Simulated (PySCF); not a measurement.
Gas-phase reaction: SiH2F2 + SiF4 = 2 SiHF3

Energies from PySCF (xtb for GFN2), thermal terms from the rigid-rotor harmonic-oscillator model, ideal gas at 1 bar. Table values come from the NASA 1993 polynomials. After a fit of one offset per element over all species, the range-separated, M06-2X, PBE0/def2-QZVP and CCSD(T)/def2-TZVPP enthalpies, where run, lie to one side of the table for SiH2F2 (+16 kJ/mol): a fault of the table's entry, another state or a shared error of the levels is possible; this was not checked at source. † marks an energy on the PBE0/def2-TZVP geometry and frequencies; other levels use their own. MP2 and CCSD(T) freeze the core. 6-31G* has spherical d functions here. All species are closed-shell singlets. B3LYP is the form with VWN-RPA correlation. For this reaction the table lies outside the span of B3LYP, CCSD(T), M06-2X, MP2, PBE0, r2SCAN, ωB97M-V, ωB97X-V in their largest bases here; which side is off was not settled. MP2 isn't extrapolated to the basis-set limit. CCSD(T) isn't extrapolated to the basis-set limit. The table's entry may be an old estimate for SiH2F2, SiHF3 (not checked at source).

| level | ΔH°(298 K), kJ |
|---|---|
| table | 4.1 |
| B3LYP/6-31G* | -16.4 |
| BLYP/def2-TZVP† | ___ |
| CCSD(T)/def2-SVP† | ___ |
| CCSD(T)/def2-TZVPP† | -14.3 |
| GFN2-xTB | -32.5 |
| HF/6-31G* | ___ |
| MP2/def2-SVP† | -14.8 |
| MP2/def2-TZVPP† | -15.4 |
| PBE/def2-TZVP† | ___ |
| PBE0/def2-SVP† | -15.5 |
| r2SCAN/def2-TZVP† | -14.9 |

What belongs in the gaps?


- BLYP/def2-TZVP†, ΔH°(298 K), kJ: -18.4
- CCSD(T)/def2-SVP†, ΔH°(298 K), kJ: -14.0
- HF/6-31G*, ΔH°(298 K), kJ: -12.5
- PBE/def2-TZVP†, ΔH°(298 K), kJ: -17.6
